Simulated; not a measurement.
DFT, PBE, plane waves, the program's default PAW files: Na2HF4, atoms displaced (from the phase in space group 10, mp-37458) (HF4Na2), 7 atoms. Basis and mesh were picked for this test and aren't claimed converged.

```
Property                                                    Result
------------------------------  ----------------------------------
cell                            4.66, 3.50, 5.86 Å; 90, 110.7, 90°
distance to the nearest atom                        1.06 to 2.24 Å
task                                                  single point
k mesh                                                       6×6×4
hamiltonian.xc                                                 pbe
kind of files                                                  paw
scf.occupations.method                                 fermi_dirac
scf.occupations.width                                      0.05 eV
output.forces                                                 true
binding of workers (--pin)                                     off
k-point pools (--kpoint-pools)                                   1
memory maximum (--max-ram)                                    8GiB
accuracy                                          medium (default)
basis.precision                                     auto (default)
basis.xc_grid                                          2 (default)
scf.eigensolver.kind                                auto (default)
scf.convergence.dr2_threshold                      1e-07 (default)
scf.lower_state_search                             light (default)
k-points after symmetry                                         76
bands at the start                                              31
electrons                                                       47
plane waves at Γ                                              1749
cutoff (eV)                                                    420
FFT grid                                                  32×24×40
symmetry operations                                              1
```

Settings of this run: scf.mixing.algorithm = anderson, scf.mixing.preconditioner = auto, scf.mixing.ndim = 1, scf.algorithm = auto; 4 threads.

```tsv
iteration	dr2 (eV)	Hψ
1	1.84e-2	10758
2	2.00e-3	4918
3	9.68e-4	4203
4	9.07e-4	3786
5	8.68e-4	3707
6	9.44e-4	3813
7	1.05e-3	3832
8	1.19e-3	3851
9	1.35e-3	3973
10	1.56e-3	4103
11	1.79e-3	4314
12	2.08e-3	4478
13	2.39e-3	4557
14	2.77e-3	4642
…	…	…
19	5.67e-3	4886
20	6.62e-3	4941
21	7.58e-3	4935
22	8.88e-3	4982
23	1.01e-2	5163
24	1.19e-2	5173
25	1.36e-2	5169
26	1.60e-2	5239
…	…	…
30	2.88e-2	5450
31	3.25e-2	8430
32	1.69e-2	17422
33	2.40e-3	10689
34	6.84e-5	9035
35	3.54e-7	6574
36	6.31e-9	8264
37	6.33e-9	8390
```

It converged after 37 SCF iterations (all cycles of the run, searches included).

### Question
Which change of one setting makes this cycle converge in far fewer steps?

### Answer
This is not unique; one that fits is scf.mixing.ndim = not set (12 SCF iterations (all cycles of the run, searches included)) or scf.mixing.ndim = 16 (12 SCF iterations (all cycles of the run, searches included)), all else kept. The other changes of this size gave: scf.mixing.ndim = 4 (17). With more settings changed, the fewest of all runs of this system: scf.mixing.algorithm = auto (default), scf.mixing.ndim = not set, scf.algorithm = direct_min (6). The first change moves the result by: energy under 0.001 meV/atom, forces (largest component) 0.065 meV/Å. Counts are of single runs.

Keys are those of the program.
